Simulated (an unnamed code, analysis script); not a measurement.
# Easy axis and orbital moments of DyClO, part 2 of 2

Which way do the moments of DyClO point, and how firm is the answer?

unnamed code; PBE with U = 6 eV on Dy f, PAW set soft_2.

So far. Step 2 (Collinear start 1: ferro ++): It ends ferromagnetic, with 4.91 μB on the largest site. Step 3 (Collinear start 2: antiferro +-): It ends antiferromagnetic, with 4.91 μB on the largest site.

In doubt: a part-filled 4f shell, where there is one, can sit in one of many states, so energies may not be the lowest and differences between runs may mislead.

## (7) Moments along [001], mesh 3×3×2

Level of this step: unnamed-code DFT on spinors with self-consistent spin-orbit coupling, moments typed along an axis; PBE+U, PAW default (unnamed code).

Spin–orbit coupling ties the moments to the lattice. One self-consistent run is made for each direction, alike in all else.

File input.yaml:

```yaml
crystal:
  lattice:
    - [3.910189, 0.0, 0.0]
    - [0.0, 3.910189, 0.0]
    - [0.0, 0.0, 6.723644]
  atoms:
    - { symbol: Dy, position: [0.0, 0.5, 0.166866], spin: 4.91, spin_axis: [0.0, 0.0, 1.0] }
    - { symbol: Dy, position: [0.5, 0.0, 0.833134], spin: 4.91, spin_axis: [0.0, 0.0, -1.0] }
    - { symbol: Cl, position: [0.0, 0.5, 0.627766] }
    - { symbol: Cl, position: [0.5, 0.0, 0.372234] }
    - { symbol: O, position: [0.0, 0.0, 0.0] }
    - { symbol: O, position: [0.5, 0.5, 0.0] }
kpoints:
  mp_grid: { grid: [3, 3, 2] }
hamiltonian:
  xc: pbe
  hubbard: { sites: [{ species: Dy, l: f, u_eff: 6.0 }] }
scf:
  occupations: { method: fermi_dirac, width: 0.05 }
  max_iter: 120
  convergence: { dr2_threshold: 1.0e-08 }
basis:
  ecutwfc: 420.0
magnetization:
  noncollinear: true
  spin_orbit: true
output:
  hubbard: { sites: [{ species: Dy, l: f }] }
  write_density: true
  write_potential: true
  elf: true
  volumetric_format: npy
checkpoint:
  read: start
  write: ck
  compress: false
  write_wavefunctions: false
  write_every: 100000
```

Command:

```console
$ dft run input.yaml --threads 2 --pin off --max-ram 5120MiB --backend cpu --events-out ev --progress --plain --runs-dir out
```

Numbers of over 12 decimals in the logs are rounded to 6 here.

The log of the run:

```text
Warning: checkpoint.read: spin treatment differs: saved collinear, current noncollinear; the saved charge density seeds this run and the saved magnetisation is not carried: the magnetisation starts from this deck's starting moments; the saved density holds an absolute magnetisation of 1.0e1 μB; saved orbitals, DFT+U occupations, PAW projector densities and the kinetic-energy density are not carried
Warning: checkpoint.read: this run does not keep the saved density whole: its symmetry group (8 unitary and 8 antiunitary operations, among those of the magnetic group BNS 129.419 as this input orients it) does not hold it: RMS lost 6.93e-3 e/Å³; density tolerance 1.0e-4; the SCF starts from the saved density, and no density that it builds holds that part; to read the state as it was made, give this input the starting moments and other settings that lowered the symmetry of the run that wrote it (that run's record.json, where it wrote one, keeps its input and symmetry notices), where this input takes them, or set crystal.symmetry.detect: [rest of the remark cut]
[...]
band count auto-derived: 86, from the close of a first SCF at 80 (N_el = 66.0; filled up to band 66; 80 by the electrons, moments and atoms)
[...]
Crystal: 6 atoms, lattice volume = 102.802 Å³
Basis set: ecut = 420 eV, 2047 PW (Γ)
Bands: 80, of which v1, the nominal top of the filled ones, is band 66 counted from 1 (65 counted from 0)
Symmetry: 8 space group operations + 8 with time reversal
[...]
k-points: 6 of 18
Projection manifold: j_resolved (fully-relativistic pseudo-atomic orbitals)
[...]
Starting moments: Σ|m| = 9.82 μB on 2 of 6 sites
[...]
SCF iter   1: F=—  HF=-24528.910531 eV  |F-HF|=—  |Δ(HF+E_count)|=         —  Δρ=2.28e-1  dr2=1.24e1  dr2_m=1.22e1  ethr=3.10e-3  |M|=2.30e-16 ∫|m|=8.84e0 μB  |m|>n=0.0e0 m-floor=0.0e0 τ_xc=0.0e0 mc-row=0.0e0  β_m=1.00  ⟨swp⟩=7.0  Hψ=2073  notcnv=0
[...]
spin=Noncollinear: Kerker preconditioning applied to the charge; magnetization (m_x, m_y, m_z) channels mix plain (no charge-response kernel on spin).
SCF iter   2: F=—  HF=-24529.844969 eV  |F-HF|=—  |Δ(HF+E_count)|=   9.34e-1  Δρ=1.35e-1  dr2=2.24e0  dr2_m=4.27e0  ethr=3.10e-3  |M|=1.31e-16 ∫|m|=9.95e0 μB  |m|>n=0.0e0 m-floor=0.0e0 τ_xc=6.6e-2 mc-row=0.0e0  β_m=1.00  ⟨swp⟩=5.5  Hψ=1143  notcnv=0
[...]
SCF iter   7: F=—  HF=-24538.339311 eV  |F-HF|=—  |Δ(HF+E_count)|=   8.66e-1  Δρ=1.33e-2  dr2=1.64e-1  dr2_m=4.94e-4  ethr=5.25e-4  |M|=5.45e-17 ∫|m|=9.94e0 μB  |m|>n=0.0e0 m-floor=0.0e0 τ_xc=2.2e-2 mc-row=0.0e0  β_m=0.30  ⟨swp⟩=2.0  Hψ=930  notcnv=0  defer=34
[...]
spin-set hold released at iteration 7 (site moments contracting): the magnetisation degrees of freedom join the quasi-Newton model from the next iteration; the mixer history was flushed
SCF iter   8: F=—  HF=-24538.732736 eV  |F-HF|=—  |Δ(HF+E_count)|=   3.93e-1  Δρ=6.85e-3  dr2=4.73e-2  dr2_m=8.37e-4  ethr=2.49e-4  |M|=7.10e-16 ∫|m|=9.93e0 μB  |m|>n=0.0e0 m-floor=0.0e0 τ_xc=1.4e-2 mc-row=0.0e0  β_m=0.64  ⟨swp⟩=3.3  Hψ=982  notcnv=0  defer=36
[...]
SCF iter  31: F=-24540.126941 eV  HF=-24540.126941 eV  |F-HF|=1.70e-9  |Δ(HF+E_count)|=   1.71e-8  Δρ=5.82e-7  dr2=5.02e-10  dr2_m=5.34e-11  ethr=8.35e-12  |M|=1.39e-15 ∫|m|=9.86e0 μB  |m|>n=0.0e0 m-floor=0.0e0 τ_xc=9.6e-3 mc-row=0.0e0  ⟨swp⟩=5.8  Hψ=1664  notcnv=0
SCF 1, on 80 bands, converged in 31 iterations: F = -24540.126941 eV; the run's SCF on all bands comes behind
[...]
The result of the SCF on 80 bands, without forces or a stress, told ahead of the SCF on all bands, whose result is the run's:
SCF converged after 31 iterations
Magnetization: |M| = 0.0000 μB,  M = (-0.0000, +0.0000, -0.0000) μB
Absolute magnetization: 9.8781 μB (∫|m|, with the PAW one-centre terms)
  site 0: m = (+0.0000, -0.0000, +4.7981) μB, |m| = 4.7981 μB  (R = 0.93 Å)
  site 1: m = (+0.0000, +0.0000, -4.7981) μB, |m| = 4.7981 μB  (R = 0.93 Å)
  site 2: m = (-0.0000, +0.0000, +0.0020) μB, |m| = 0.0020 μB  (R = 1.27 Å)
  site 3: m = (-0.0000, -0.0000, -0.0020) μB, |m| = 0.0020 μB  (R = 1.27 Å)
  site 4: m = (-0.0000, -0.0000, +0.0000) μB, |m| = 0.0000 μB  (R = 0.93 Å)
  site 5: m = (+0.0000, +0.0000, -0.0000) μB, |m| = 0.0000 μB  (R = 0.93 Å)
Free energy (F): -24540.126941 eV
[...]
Internal energy: -24540.126941 eV  (E = F + TS)
E sigma→0 (E₀):  -24540.126941 eV
Fermi energy:    10.909819 eV
[...]
--- Hubbard shell moments (per corrected site; Tr N, ν in electrons; μ in μ_B) ---
  shell 0: Tr N=9.0117  μ_S=(+0.0000, -0.0000, +4.8160)  μ_L=(+0.0000, -0.0000, +1.9337)  μ=(+0.0000, -0.0000, +6.7496)  ν=0.3361 along (-0.000, +0.000, +1.000)
  shell 1: Tr N=9.0117  μ_S=(-0.0000, +0.0000, -4.8160)  μ_L=(+0.0000, -0.0000, -1.9337)  μ=(-0.0000, -0.0000, -6.7496)  ν=0.3361 along (+0.000, -0.000, -1.000)
--- Band table (eV; the first three rows and the last of 6) ---
  k-point 0: bands = [... 62 lower, 9.0436, 9.0436, 9.2318, 9.2318, 12.7381, 12.7381, 13.0353, 13.0353, ... 10 higher]
  k-point 1: bands = [... 62 lower, 8.7951, 8.7951, 9.0658, 9.0658, 12.7413, 12.7413, 13.0291, 13.0291, ... 10 higher]
  k-point 2: bands = [... 62 lower, 8.5206, 8.5206, 8.7919, 8.7919, 12.7194, 12.7194, 13.0653, 13.0653, ... 10 higher]
  k-point 5: bands = [... 62 lower, 8.5194, 8.5194, 8.9967, 8.9967, 12.7204, 12.7204, 13.0303, 13.0303, ... 10 higher]
Of that result alone: at 3 of the mixer's solves, the last at iteration 17, it left a direction of its history that read negative out of its fit and stepped the other way along it
Bands: 86, of which v1, the nominal top of the filled ones, is band 66 counted from 1 (65 counted from 0)
Projection manifold: j_resolved (fully-relativistic pseudo-atomic orbitals)
[...]
Starting moments: Σ|m| = 9.82 μB on 2 of 6 sites; this step starts from the density that it was given
iter 1 solved again at ethr=1.61e-7 eV; its pass at ethr=3.10e-3 eV (dr2=1.06e-4 eV) is discarded
SCF iter   1: F=—  HF=-24540.126938 eV  |F-HF|=—  |Δ(HF+E_count)|=         —  Δρ=1.07e-6  dr2=1.07e-9  dr2_m=6.93e-11  ethr=1.61e-7  |M|=3.79e-16 ∫|m|=9.86e0 μB  |m|>n=0.0e0 m-floor=0.0e0 τ_xc=9.6e-3 mc-row=0.0e0  β_m=0.30  ⟨swp⟩=4.3  Hψ=4100  notcnv=0
eigensolver tolerance schedule: the retry pair's looser diagonalisation over-reported the residual by 98970.69 of it (diagonalisation noise at an unbounded share of the residual, at the tolerance the schedule requests for it); recorded, not acted on — ethr = c·dr2/N_el stays at c = 1.0e-1
[...]
spin=Noncollinear: Resta preconditioning applied to the charge; magnetization (m_x, m_y, m_z) channels mix plain (no charge-response kernel on spin).
SCF iter   2: F=—  HF=-24540.126941 eV  |F-HF|=—  |Δ(HF+E_count)|=   3.21e-6  Δρ=9.28e-7  dr2=1.02e-9  dr2_m=4.58e-11  ethr=1.63e-12  |M|=1.21e-15 ∫|m|=9.86e0 μB  |m|>n=0.0e0 m-floor=0.0e0 τ_xc=9.6e-3 mc-row=0.0e0  β_m=0.41  ⟨swp⟩=12.2  Hψ=3055  notcnv=0
SCF iter   3: F=-24540.126941 eV  HF=-24540.126941 eV  |F-HF|=1.26e-9  |Δ(HF+E_count)|=   1.02e-9  Δρ=3.04e-7  dr2=1.55e-10  dr2_m=3.65e-11  ethr=1.54e-12  |M|=3.68e-16 ∫|m|=9.86e0 μB  |m|>n=0.0e0 m-floor=0.0e0 τ_xc=9.6e-3 mc-row=0.0e0  ⟨swp⟩=1.7  Hψ=1367  notcnv=0
at 3 of the mixer's solves, all of them in the SCFs whose states led to this one, it left a direction of its history that read negative out of its fit and stepped the other way along it
SCF 2 converged in 3 iterations: F = -24540.126941 eV  dr2 = 1.55e-10
SCF converged after 34 iterations (31 of them on 80 bands)
Magnetization: |M| = 0.0000 μB,  M = (+0.0000, +0.0000, +0.0000) μB
Absolute magnetization: 9.8781 μB (∫|m|, with the PAW one-centre terms)
  site 0: m = (+0.0000, -0.0000, +4.7981) μB, |m| = 4.7981 μB  (R = 0.93 Å)
  site 1: m = (+0.0000, +0.0000, -4.7981) μB, |m| = 4.7981 μB  (R = 0.93 Å)
  site 2: m = (-0.0000, +0.0000, +0.0020) μB, |m| = 0.0020 μB  (R = 1.27 Å)
  site 3: m = (-0.0000, -0.0000, -0.0020) μB, |m| = 0.0020 μB  (R = 1.27 Å)
  site 4: m = (-0.0000, -0.0000, +0.0000) μB, |m| = 0.0000 μB  (R = 0.93 Å)
  site 5: m = (+0.0000, +0.0000, +0.0000) μB, |m| = 0.0000 μB  (R = 0.93 Å)
Free energy (F): -24540.126941 eV
[...]
Internal energy: -24540.126941 eV  (E = F + TS)
E sigma→0 (E₀):  -24540.126941 eV
Fermi energy:    10.909816 eV
[...]
--- Hubbard shell moments (per corrected site; Tr N, ν in electrons; μ in μ_B) ---
  shell 0: Tr N=9.0117  μ_S=(+0.0000, +0.0000, +4.8160)  μ_L=(+0.0000, -0.0000, +1.9336)  μ=(+0.0000, -0.0000, +6.7496)  ν=0.3361 along (-0.000, -0.000, +1.000)
  shell 1: Tr N=9.0117  μ_S=(-0.0000, -0.0000, -4.8160)  μ_L=(+0.0000, +0.0000, -1.9336)  μ=(-0.0000, +0.0000, -6.7496)  ν=0.3361 along (+0.000, +0.000, -1.000)
--- Band table (eV; the first three rows and the last of 6) ---
  k-point 0: bands = [... 62 lower, 9.0436, 9.0436, 9.2318, 9.2318, 12.7381, 12.7381, 13.0353, 13.0353, ... 16 higher]
  k-point 1: bands = [... 62 lower, 8.7951, 8.7951, 9.0658, 9.0658, 12.7413, 12.7413, 13.0291, 13.0291, ... 16 higher]
  k-point 2: bands = [... 62 lower, 8.5206, 8.5206, 8.7919, 8.7919, 12.7194, 12.7194, 13.0653, 13.0653, ... 16 higher]
  k-point 5: bands = [... 62 lower, 8.5194, 8.5194, 8.9967, 8.9967, 12.7204, 12.7204, 13.0303, 13.0303, ... 16 higher]
Occupation matrices written to <dir>
--- Occupation matrices: 2 shells (run DFT+U table (all-electron-ortho-atomic); ε = 2.65e-3) ---
  Dy0 f_4F: site group C4v (4mm)
  Dy0 f_4F spinor Tr n = 9.0117  λ = 0.006 0.008 0.010 0.010 0.011 0.996 0.996 0.996 0.996 0.996 0.996 0.997 0.997 0.998  [5× z3 0.20 E1/2(0.60) | 9× z(x2-y2) 0.22 E3/2(0.67)]
  Dy1 f_4F: site group C4v (4mm)
[...]
Tr n, λ and their labels are of the run-group-symmetrised matrices; stabiliser: 16 of 32 elements of G0×{1,Θ} (closed), max defect 4.1e-15 at τ = 5.6e-4
```

Elapsed: 98 s, on 2 threads of Arm Neoverse N1, shared host; peak memory 0.87 GiB.

It ends antiferromagnetic, with 4.80 μB on the largest site. The orbital moment of Dy no. 1 has a size of 1.9 μB.

Orbital moment of the d or f shell by atom:

```csv
atom,x (μB),y (μB),z (μB),size
Dy1,0.00,0.00,1.93,1.93
Dy2,0.00,0.00,-1.93,1.93
```

## (8) Moments along [100], mesh 3×3×2

input.yaml, the sections that differ from step 7:

```yaml
crystal:
  lattice:
    - [3.910189, 0.0, 0.0]
    - [0.0, 3.910189, 0.0]
    - [0.0, 0.0, 6.723644]
  atoms:
    - { symbol: Dy, position: [0.0, 0.5, 0.166866], spin: 4.91, spin_axis: [1.0, 0.0, 0.0] }
    - { symbol: Dy, position: [0.5, 0.0, 0.833134], spin: 4.91, spin_axis: [-1.0, 0.0, 0.0] }
    - { symbol: Cl, position: [0.0, 0.5, 0.627766] }
    - { symbol: Cl, position: [0.5, 0.0, 0.372234] }
    - { symbol: O, position: [0.0, 0.0, 0.0] }
    - { symbol: O, position: [0.5, 0.5, 0.0] }
output:
  hubbard: { sites: [{ species: Dy, l: f }] }
# kpoints, hamiltonian, scf, basis, magnetization, checkpoint: as in step 7
```

The log of the run:

```text
[...]
Crystal: 6 atoms, lattice volume = 102.802 Å³
Basis set: ecut = 420 eV, 2047 PW (Γ)
Bands: 80, of which v1, the nominal top of the filled ones, is band 66 counted from 1 (65 counted from 0)
Symmetry: 4 space group operations + 4 with time reversal
[...]
k-points: 12 of 18
[...]
k-point 11: bands = [... 62 lower, 8.4980, 8.4980, 8.8229, 8.8229, 12.9105, 12.9105, 13.2409, 13.2409, ... 16 higher]
Occupation matrices written to <dir>
[...]
Dy0 f_4F: site group C4v (4mm)
  Dy0 f_4F spinor Tr n = 9.0273  λ = 0.008 0.008 0.011 0.012 0.020 0.995 0.996 0.996 0.996 0.996 0.997 0.997 0.998 0.998  [2× xyz 0.47 E3/2(0.50) | 2× x(x2-3y2) 0.34 E1/2(0.54) | z(x2-y2) 0.95 E3/2(0.97) | 9× yz2 0.18 E3/2(0.57)]
  Dy1 f_4F: site group C4v (4mm)
[...]
[key lines of the parts left out:]
SCF converged after 52 iterations (49 of them on 80 bands)
Magnetization: |M| = 0.0000 μB,  M = (-0.0000, +0.0000, +0.0000) μB
Free energy (F): -24540.416347 eV
Fermi energy:    10.962148 eV
```

The job ended after 4.3 min (2 threads; peak memory 0.97 GiB).

It ends antiferromagnetic, with 4.79 μB on the largest site. The orbital moment of Dy no. 1 has a size of 1.7 μB.

For the largest orbital moment of the d or f shell, step 7 gave 1.93 μB; this run, with direction [100], gives 1.70 μB (-12 %).

## (9) Moments along [110], mesh 3×3×2

Changes to input.yaml since step 8:

```diff
@@ -6,4 +6,4 @@
   atoms:
-    - { symbol: Dy, position: [0.0, 0.5, 0.166866], spin: 4.91, spin_axis: [1.0, 0.0, 0.0] }
-    - { symbol: Dy, position: [0.5, 0.0, 0.833134], spin: 4.91, spin_axis: [-1.0, 0.0, 0.0] }
+    - { symbol: Dy, position: [0.0, 0.5, 0.166866], spin: 4.91, spin_axis: [0.707107, 0.707107, 0.0] }
+    - { symbol: Dy, position: [0.5, 0.0, 0.833134], spin: 4.91, spin_axis: [-0.707107, -0.707107, 0.0] }
     - { symbol: Cl, position: [0.0, 0.5, 0.627766] }
```

The log of the run:

```text
Warning: checkpoint.read: spin treatment differs: saved collinear, current noncollinear; the saved charge density seeds this run and the saved magnetisation is carried along the axis that this deck's starting moments share; the saved density holds an absolute magnetisation of 1.0e1 μB; saved orbitals and DFT+U occupations are not carried; the saved PAW projector densities are carried along that axis
[...]
Error: did not converge after 118 iterations: onsite_residual = 8.79e-4 (threshold 1.00e-8), under the density mixer `msr1`, which `scf.mixing.algorithm: auto` chose by the deck's other keys (type `scf.mixing.algorithm: msr1` to keep it); raise `scf.max_iter`, which need not help a stalled SCF, or adjust the mixing (`scf.mixing`) or, under a smearing, its width (`scf.occupations.width`, in either direction: another width is another result); of the 120 iterations of `scf.max_iter` 2 are kept for the SCF behind this one; this SCF holds its density and magnetisation to the symmetry operations that it keeps, and cannot end on a state that breaks one of them: [rest of the remark cut]
```

Elapsed: 12 min, on 2 threads; peak memory 0.96 GiB.

The run ended without a converged, accepted state, and no result is taken from it.

## (10) Moments along [001], mesh 5×5×3

The anisotropy is a small difference of large sums over k, so the mesh is changed to 5×5×3.

input.yaml, the sections that differ from step 9:

```yaml
crystal:
  lattice:
    - [3.910189, 0.0, 0.0]
    - [0.0, 3.910189, 0.0]
    - [0.0, 0.0, 6.723644]
  atoms:
    - { symbol: Dy, position: [0.0, 0.5, 0.166866], spin: 4.91, spin_axis: [0.0, 0.0, 1.0] }
    - { symbol: Dy, position: [0.5, 0.0, 0.833134], spin: 4.91, spin_axis: [0.0, 0.0, -1.0] }
    - { symbol: Cl, position: [0.0, 0.5, 0.627766] }
    - { symbol: Cl, position: [0.5, 0.0, 0.372234] }
    - { symbol: O, position: [0.0, 0.0, 0.0] }
    - { symbol: O, position: [0.5, 0.5, 0.0] }
kpoints:
  mp_grid: { grid: [5, 5, 3] }
# hamiltonian, scf, basis, magnetization, output, checkpoint: as in step 9
```

The log of the run:

```text
[...]
Crystal: 6 atoms, lattice volume = 102.802 Å³
Basis set: ecut = 420 eV, 2047 PW (Γ)
Bands: 80, of which v1, the nominal top of the filled ones, is band 66 counted from 1 (65 counted from 0)
Symmetry: 8 space group operations + 8 with time reversal
[...]
k-points: 13 of 75
[...]
k-point 2: bands = [... 62 lower, 8.6918, 8.6918, 8.9177, 8.9177, 12.7296, 12.7296, 13.0535, 13.0535, ... 16 higher]
  k-point 12: bands = [... 62 lower, 8.5116, 8.5116, 8.9035, 8.9035, 12.7192, 12.7192, 13.0295, 13.0295, ... 16 higher]
Occupation matrices written to <dir>
[...]
Dy0 f_4F: site group C4v (4mm)
[...]
Dy1 f_4F: site group C4v (4mm)
[...]
[key lines of the parts left out:]
SCF converged after 34 iterations (31 of them on 80 bands)
Magnetization: |M| = 0.0000 μB,  M = (+0.0000, +0.0000, +0.0000) μB
Free energy (F): -24540.138311 eV
Fermi energy:    10.887853 eV
```

It took 3.2 min on 2 threads; peak memory 0.99 GiB; 6.4 min of CPU time.

It ends antiferromagnetic, with 4.80 μB on the largest site. The orbital moment of Dy no. 1 has a size of 1.9 μB.

## (11) Moments along [110], mesh 5×5×3

Changes to input.yaml since step 10:

```diff
@@ -6,4 +6,4 @@
   atoms:
-    - { symbol: Dy, position: [0.0, 0.5, 0.166866], spin: 4.91, spin_axis: [0.0, 0.0, 1.0] }
-    - { symbol: Dy, position: [0.5, 0.0, 0.833134], spin: 4.91, spin_axis: [0.0, 0.0, -1.0] }
+    - { symbol: Dy, position: [0.0, 0.5, 0.166866], spin: 4.91, spin_axis: [0.707107, 0.707107, 0.0] }
+    - { symbol: Dy, position: [0.5, 0.0, 0.833134], spin: 4.91, spin_axis: [-0.707107, -0.707107, 0.0] }
     - { symbol: Cl, position: [0.0, 0.5, 0.627766] }
```

The log of the run:

```text
Warning: checkpoint.read: spin treatment differs: saved collinear, current noncollinear; the saved charge density seeds this run and the saved magnetisation is carried along the axis that this deck's starting moments share; the saved density holds an absolute magnetisation of 1.0e1 μB; saved orbitals and DFT+U occupations are not carried; the saved PAW projector densities are carried along that axis
[...]
SCF iter  69: F=—  HF=-24540.428241 eV  |F-HF|=—  |Δ(HF+E_count)|=   2.39e-3  Δρ=4.72e-4  dr2=6.18e-5  dr2_m=5.07e-5  ethr=2.62e-10  |M|=1.51e-15 ∫|m|=9.85e0 μB  |m|>n=0.0e0 m-floor=0.0e0 τ_xc=9.4e-3 mc-row=0.0e0  β_m=1.00  ⟨swp⟩=8.6  Hψ=13728  notcnv=0  defer=240  recentre
SCF iter  70: F=—  HF=-24540.428638 eV  |F-HF|=—  |Δ(HF+E_count)|=   3.98e-4  Δρ=8.30e-5  dr2=1.69e-6  dr2_m=1.59e-6  ethr=2.62e-10  |M|=2.50e-15 ∫|m|=9.85e0 μB  |m|>n=0.0e0 m-floor=0.0e0 τ_xc=9.3e-3 mc-row=0.0e0  β_m=0.46  ⟨swp⟩=6.0  Hψ=8742  notcnv=0  defer=240
```

Run time: 16 min. Hardware: 2 threads; peak memory 1.2 GiB.

The run was cut off at the time left to it in the session, and no result is taken from it.

The spin–orbit runs not shown (1) differ from those above in the direction alone.

## (12) Spin and orbital moments

Atoms are numbered from 1 in the order of the input (the log counts from 0); those that repeat these sizes, with either sign, are left out. Spin and orbital moments of the d and f shells:

```csv
method,basis,mesh,direction,atom,shell spin along it (μB),orbital moment along it (μB)
self-consistent,PAW,3x3x2,[001],Dy no. 1,4.816,1.934
self-consistent,PAW,3x3x2,[100],Dy no. 1,4.799,1.703
self-consistent,PAW,5x5x3,[001],Dy no. 1,4.816,1.934
self-consistent,PAW,5x5x3,[100],Dy no. 1,4.799,1.703
```

## (13) Outcome

```yaml
shell_spin_of_dy_no_1_moments_001: 4.82 μB
orbital_moment_of_dy_no_1_along_its_axis_moments_001: 1.93 μB
```

What this shows: On Dy no. 1 the orbital moment is parallel to the spin and runs from 1.7 to 1.9 μB over directions and meshes. The open f shell can settle in another orbital filling for each direction, so their energies are not subtracted and no easy axis is named. The runs on the finest mesh spread over 290 meV a cell. Only this order was carried on, and the real compound can order otherwise. The computed spin is that inside the atom's sphere, and the spin state or order of the run can differ from the sample's. Open f shells have many stationary orbital fillings, so these states need not be the lowest.

Calculation against experiment:

| quantity | measured | spin moment (collinear run) | spin plus orbital moment (spin–orbit run) |
| --- | --- | --- | --- |
| moment (Dy) (μB) | 10.1 | 4.91 (-51.4 %) | 6.49 (-35.7 %) |

Measured values from arxiv:2112.12556 (2021).

How well it matches: For the moment, of the levels listed nearest comes spin plus orbital moment (spin–orbit run) (-35.7 %) and farthest spin moment (collinear run) (-51.4 %). No cell relaxation is part of this session.

[Logs and program files are shortened in this print: banners, set-up blocks, solver, clock and traceback lines can be left out without a mark of their own.]

[Logs are printed without paths, hosts, clocks, repeated set-up lines and the standing remarks that a program may print on its own settings, such as how far it seeks lower states.]

[Hosts, paths, dates, database ids (printed as entryN), source tags and the programs' standing remarks are cut or masked in the printed files.]
